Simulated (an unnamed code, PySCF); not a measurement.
Isomers of C3H6O2: 1 is C(O)(CC)=O, 2 is C1OCOC1; one conformer of each (the lowest of an xTB search), B3LYP-D3(BJ)/def2-TZVP minima.
Isomer 1 (charge 0, multiplicity 1):
```
atom    x (Å)    y (Å)    z (Å)
----  -------  -------  -------
C     -1.3820   0.5490   0.1114
C     -0.2935  -0.5041  -0.0291
C      1.0924   0.0417   0.1998
O      1.3716   1.1806   0.4683
O      2.0346  -0.9240   0.0666
H     -2.3626   0.1050  -0.0631
H     -1.2377   1.3585  -0.6038
H     -1.3749   0.9883   1.1086
H     -0.4388  -1.3290   0.6739
H     -0.3030  -0.9627  -1.0218
H      2.8939  -0.5033   0.2263
```
Isomer 2 (charge 0, multiplicity 1):
```xyz
11

C     -0.83882    -0.71882    -0.13051
C     -0.69565     0.79259     0.06015
O      0.56613     0.90934     0.70889
C      1.35903    -0.08287     0.10850
O      0.51216    -1.18880    -0.16071
H     -1.34282    -0.98079    -1.06274
H     -1.36132    -1.18845     0.70655
H     -1.45585     1.23279     0.70185
H     -0.68057     1.31769    -0.90278
H      2.14459    -0.37685     0.80497
H      1.79312     0.28418    -0.83415
```

No zero-point or thermal terms.

Rows in 6-31G*, STO-3G carry no dispersion term and start afresh at each structure (6-31G* with six Cartesian d functions).

Programs: unnamed code; PySCF for 6-31G* rows, STO-3G rows, the dispersion terms. Values without a source in brackets are computed.

One of these levels gives 37.56 kcal/mol for the electronic energy of isomer 2 less that of isomer 1. Which one is it?
A) HF/STO-3G
B) revPBE-D4/def2-TZVPP
C) HF/6-31G*

B, revPBE-D4/def2-TZVPP. The others give -13.69 (HF/STO-3G), 33.89 (HF/6-31G*)
